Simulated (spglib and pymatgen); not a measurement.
## V$_{2}$Ge(O$_{2}$F)$_{2}$: one structure

```cif
data_F8Ge4O16V8
_chemical_formula_sum 'V8 Ge4 O16 F8'
_space_group_name_H-M_alt 'Pnma'
_space_group_IT_number 62
_space_group_name_Hall '-P 2ac 2n'
_cell_length_a 9.50379
_cell_length_b 9.14850
_cell_length_c 4.97763
_cell_angle_alpha 90.000
_cell_angle_beta 90.000
_cell_angle_gamma 90.000
loop_
_atom_site_label
_atom_site_type_symbol
_atom_site_symmetry_multiplicity
_atom_site_Wyckoff_symbol
_atom_site_fract_x
_atom_site_fract_y
_atom_site_fract_z
_atom_site_occupancy
V1 V 8 d 0.12977 0.08402 0.59579 1
Ge1 Ge 4 c 0.43812 0.25000 0.39540 1
O1 O 8 d 0.49218 0.09047 0.21463 1
O2 O 4 c 0.02634 0.25000 0.79014 1
O3 O 4 c 0.25158 0.25000 0.45021 1
F1 F 8 d 0.24860 0.56405 0.41126 1
```

### Question
Compute the powder pattern for Cu Kα radiation (λ = 1.54184 Å).

### Answer
Simulated powder pattern, Cu Kα, λ = 1.54184 Å (kinematic, ideal powder, no thermal factors, no anomalous dispersion; the 30 strongest lines at most, above 1 %, up to 2θ = 90°):

```
2θ (°)  I/Imax (%)    hkl
------  ----------  -----
18.67           14  (200)
22.38           67  (111)
25.92           72  (201)
27.06           32  (220)
27.73           20  (211)
28.11          100  (121)
33.53           26  (301)
34.49           22  (031)
34.96           69  (230)
34.98           39  (311)
38.67           36  (112)
39.17           13  (410)
39.51          7.7  (231)
42.43          8.9  (122)
44.63           28  (141)
46.79          8.9  (421)
50.74           29  (322)
52.15           10  (431)
55.41          8.4  (142)
55.82           18  (332)
58.96           13  (203)
60.32           33  (531)
60.74           20  (060)
61.37           20  (502)
61.41           10  (351)
62.46           11  (342)
63.87           30  (033)
63.90          8.5  (152)
67.16          8.0  (261)
87.97          7.7  (732)
```

Structure: Materials Project mp-558123, relaxed with DFT. Worked out with spglib and pymatgen to 0.01 Å.
